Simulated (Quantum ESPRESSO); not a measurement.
Quantum ESPRESSO run on LaZnIn (P6_3/mmc, 6 atoms in the cell): self-consistent single point

Level of theory: PBEsol, GBRV 1.5 ultrasoft (PBESOL) pseudopotentials (plane waves; Quantum ESPRESSO 7.5).

The input file:

```fortran
&CONTROL
  calculation = 'scf'
  prefix = 'laznin'
  outdir = './tmp/'
  pseudo_dir = './'
  tprnfor = .true.
  tstress = .true.
/
&SYSTEM
  ibrav = 4
  A = 4.744290195
  C = 8.004060000
  nat = 6
  ntyp = 3
  ecutwfc = 50
  ecutrho = 250
  occupations = 'smearing'
  smearing = 'fd'
  degauss = 0.0099958
/
&ELECTRONS
  conv_thr = 1.0e-11
  mixing_beta = 0.7
/
ATOMIC_SPECIES
La   138.9055  la_pbesol_v1.uspp.F.UPF
Zn    65.3800  zn_pbesol_v1.uspp.F.UPF
In   114.8180  in_pbesol_v1.4.uspp.F.UPF
ATOMIC_POSITIONS {crystal}
La    0.000000000    0.000000000    0.000000000
La    0.000000000    0.000000000    0.500000000
Zn    0.666666667    0.333333333    0.250000000
Zn    0.333333333    0.666666667    0.750000000
In    0.666666667    0.333333333    0.750000000
In    0.333333333    0.666666667    0.250000000
K_POINTS {automatic}
6 6 3  0 0 0
```

The program printed (abridged):

```
     G-vector sticks info
     --------------------
     sticks:   dense  smooth     PW     G-vecs:    dense   smooth      PW
     Sum        1393    1111    313                70421    50391    7633

     bravais-lattice index     =            4
     lattice parameter (alat)  =       8.9654  a.u.
     unit-cell volume          =    1052.8829 (a.u.)^3
     number of atoms/cell      =            6
     number of atomic types    =            3
     number of electrons       =        88.00
     number of Kohn-Sham states=           53
     kinetic-energy cutoff     =      50.0000  Ry
     charge density cutoff     =     250.0000  Ry
     scf convergence threshold =      1.0E-11
     mixing beta               =       0.7000
     number of iterations used =            8  plain     mixing
     Exchange-correlation= SLA  PW   PSX  PSC
                           (   1   4  10   8   0   0   0)

     crystal axes: (cart. coord. in units of alat)
               a(1) = (   1.000000   0.000000   0.000000 )
               a(2) = (  -0.500000   0.866025   0.000000 )
               a(3) = (   0.000000   0.000000   1.687093 )

     reciprocal axes: (cart. coord. in units 2 pi/alat)
               b(1) = (  1.000000  0.577350 -0.000000 )
               b(2) = (  0.000000  1.154701  0.000000 )
               b(3) = (  0.000000 -0.000000  0.592735 )

     ./la_pbesol_v1.uspp.F.UPF
     Pseudo is Ultrasoft + core correction, Zval = 11.0
     Using radial grid of  995 points,  8 beta functions with:
     Q(r) pseudized with  8 coefficients,  rinner =    1.700   1.700   1.700
                                                       1.700   1.700   1.700
                                                       1.700

     ./zn_pbesol_v1.uspp.F.UPF
     Pseudo is Ultrasoft, Zval = 20.0
     Using radial grid of  943 points,  6 beta functions with:
     Q(r) pseudized with  8 coefficients,  rinner =    1.100   1.100   1.100
                                                       1.100   1.100

     ./in_pbesol_v1.4.uspp.F.UPF
     Pseudo is Ultrasoft + core correction, Zval = 13.0
     Using radial grid of  889 points,  6 beta functions with:
     Q(r) pseudized with  6 coefficients,  rinner =    1.400   1.400   1.400
                                                       1.400   1.400

     atomic species   valence    mass     pseudopotential
     La               11.00   138.90550     La( 1.00)
     Zn               20.00    65.38000     Zn( 1.00)
     In               13.00   114.81800     In( 1.00)

     24 Sym. Ops., with inversion, found (12 have fractional translation)

   Cartesian axes

     site n.     atom                  positions (alat units)
         1        La     tau(   1) = (   0.0000000   0.0000000   0.0000000  )
         2        La     tau(   2) = (   0.0000000   0.0000000   0.8435466  )
         3        Zn     tau(   3) = (   0.5000000   0.2886751   0.4217733  )
         4        Zn     tau(   4) = (  -0.0000000   0.5773503   1.2653199  )
         5        In     tau(   5) = (   0.5000000   0.2886751   1.2653199  )
         6        In     tau(   6) = (  -0.0000000   0.5773503   0.4217733  )

     number of k points=    14  Fermi-Dirac smearing, width (Ry)=  0.0100
                       cart. coord. in units 2pi/alat
        k(    1) = (   0.0000000   0.0000000   0.0000000), wk =   0.0185185
        k(    2) = (   0.0000000   0.0000000   0.1975785), wk =   0.0370370
        k(    3) = (   0.0000000   0.1924501   0.0000000), wk =   0.1111111
   [... 11 lines left out ...]

     Dense  grid:    70421 G-vectors     FFT dimensions: (  45,  45,  80)

     Smooth grid:    50391 G-vectors     FFT dimensions: (  45,  45,  72)

     Initial potential from superposition of free atoms

     starting charge      84.9410, renormalised to      88.0000

     negative rho (up, down):  1.594E-01 0.000E+00

     Self-consistent Calculation

     iteration #  1     ecut=    50.00 Ry     beta= 0.70
     Davidson diagonalization with overlap
     ethr =  1.00E-02,  avg # of iterations =  2.0

     total energy              =   -1204.50056475 Ry
     estimated scf accuracy    <     225.88995290 Ry

     iteration #  2     ecut=    50.00 Ry     beta= 0.70
     Davidson diagonalization with overlap
     ethr =  1.00E-02,  avg # of iterations =  9.1

     total energy              =   -1372.14801068 Ry
     estimated scf accuracy    <     565.37331097 Ry

     iteration #  3     ecut=    50.00 Ry     beta= 0.70
     Davidson diagonalization with overlap
     ethr =  1.00E-02,  avg # of iterations =  7.0

     total energy              =   -1405.78185062 Ry
     estimated scf accuracy    <      74.84789124 Ry

   [... 26 blocks of this kind left out ...]

     iteration # 30     ecut=    50.00 Ry     beta= 0.70
     Davidson diagonalization with overlap
     ethr =  1.00E-13,  avg # of iterations =  2.6

     negative rho (up, down):  1.175E-01 0.000E+00

     total energy              =   -1393.44801349 Ry
     estimated scf accuracy    <          1.4E-11 Ry

     iteration # 31     ecut=    50.00 Ry     beta= 0.70
     Davidson diagonalization with overlap
     ethr =  1.00E-13,  avg # of iterations =  4.1

     negative rho (up, down):  1.175E-01 0.000E+00

     End of self-consistent calculation

          k = 0.0000 0.0000 0.0000 (  6281 PWs)   bands (ev):

  -114.7793-114.7793 -69.0955 -69.0954 -69.0846 -69.0846 -69.0845 -69.0845
   -21.8667 -21.8347  -5.8389  -5.5016  -5.5016  -5.4434  -5.4434  -5.3258
    -3.0462  -3.0462  -3.0245  -3.0245  -3.0217  -3.0034  -2.9999  -2.9999
    -2.9712  -2.9712   3.2243   3.8238   3.8968   3.8968   3.9406   3.9406
     3.9857   3.9857   4.0325   4.0325   4.0971   5.2403   7.8709  10.0623
    10.0623  10.8871  11.3138  11.4826  11.4826  11.7239  11.7239  12.2934
    12.5485  12.5485  12.5715  12.7616  12.7616

          k = 0.0000 0.0000 0.1976 (  6250 PWs)   bands (ev):

  -114.7793-114.7792 -69.0955 -69.0954 -69.0845 -69.0845 -69.0844 -69.0844
   -21.8587 -21.8427  -5.7181  -5.4872  -5.4872  -5.4622  -5.4581  -5.4581
    -3.0388  -3.0388  -3.0265  -3.0265  -3.0161  -3.0071  -2.9961  -2.9961
    -2.9803  -2.9803   3.4690   3.7723   3.9080   3.9080   3.9297   3.9297
     3.9974   3.9974   4.0206   4.0206   4.1718   4.6712   8.8629  10.3207
    10.3207  10.4829  11.0326  11.0326  11.5055  11.7938  11.7938  11.9914
    12.2290  12.4964  12.4964  12.7017  13.0188

   [... 12 blocks of this kind left out ...]

     the Fermi energy is    10.9449 ev

!    total energy              =   -1393.44801349 Ry
     estimated scf accuracy    <          3.5E-13 Ry
     smearing contrib. (-TS)   =      -0.01911572 Ry
     internal energy E=F+TS    =   -1393.42889777 Ry

     The total energy is F=E-TS. E is the sum of the following terms:
     one-electron contribution =   -1014.51440715 Ry
     hartree contribution      =     550.78796353 Ry
     xc contribution           =    -255.85333739 Ry
     ewald contribution        =    -673.84911676 Ry

     convergence has been achieved in  31 iterations

     negative rho (up, down):  1.175E-01 0.000E+00

     Forces acting on atoms (cartesian axes, Ry/au):

     atom    1 type  1   force =    -0.00000000   -0.00000000    0.00000000
   [... zero for the other atoms too ...]

     Total force =     0.000000     Total SCF correction =     0.000000

     negative rho (up, down):  1.175E-01 0.000E+00
          total   stress  (Ry/bohr**3)                   (kbar)     P=      -24.78
  -0.00016038   0.00000000   0.00000000          -23.59        0.00        0.00
   0.00000000  -0.00016038   0.00000000            0.00      -23.59        0.00
   0.00000000   0.00000000  -0.00018464            0.00        0.00      -27.16

   JOB DONE.
```

The run converged in 31 iterations.

The starting cell comes from a database of computed structures (which also holds hypothetical and non-ambient phases and stackings), without a prior relaxation at this level.

Cost on one core of a shared machine: roughly 7 min.
